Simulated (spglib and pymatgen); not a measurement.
Space group C2/m (No. 12); a = 14.0650 Å, b = 3.6916 Å, c = 5.1715 Å, α = γ = 90.00°, β = 95.73°

```json
[
 {"atom": "Tm", "site": "4i", "symmetry": "m", "x": "0.1339", "y": "0.0000", "z": "0.5697"},
 {"atom": "C", "site": "4i", "symmetry": "m", "x": "0.1715", "y": "0.5000", "z": "0.0945"},
 {"atom": "C", "site": "2a", "symmetry": "2/m", "x": "0.0000", "y": "0.0000", "z": "0.0000"},
 {"atom": "N", "site": "4i", "symmetry": "m", "x": "0.0124", "y": "0.0000", "z": "0.2378"},
 {"atom": "N", "site": "4i", "symmetry": "m", "x": "0.3097", "y": "0.0000", "z": "0.6657"},
 {"atom": "N", "site": "4i", "symmetry": "m", "x": "0.3438", "y": "0.0000", "z": "0.1397"}
]
```

**Question.** Expand the sites to the full conventional cell.

**Answer.** 22 atoms, in fractional coordinates:

```tsv
atom	x	y	z
Tm	0.1339	0.0000	0.5697
Tm	0.3661	0.5000	0.4303
Tm	0.6339	0.5000	0.5697
Tm	0.8661	0.0000	0.4303
C	0.1715	0.5000	0.0945
C	0.3285	0.0000	0.9055
C	0.6715	0.0000	0.0945
C	0.8285	0.5000	0.9055
C	0.0000	0.0000	0.0000
C	0.5000	0.5000	0.0000
N	0.0124	0.0000	0.2378
N	0.4876	0.5000	0.7622
N	0.5124	0.5000	0.2378
N	0.9876	0.0000	0.7622
N	0.1903	0.5000	0.3343
N	0.3097	0.0000	0.6657
N	0.6903	0.0000	0.3343
N	0.8097	0.5000	0.6657
N	0.1562	0.5000	0.8603
N	0.3438	0.0000	0.1397
N	0.6562	0.0000	0.8603
N	0.8438	0.5000	0.1397
```

The structure is the DFT-relaxed one (GGA, GGA+U or r2SCAN) of Materials Project entry mp-1205483. Analysis: spglib and pymatgen, 0.01 Å.
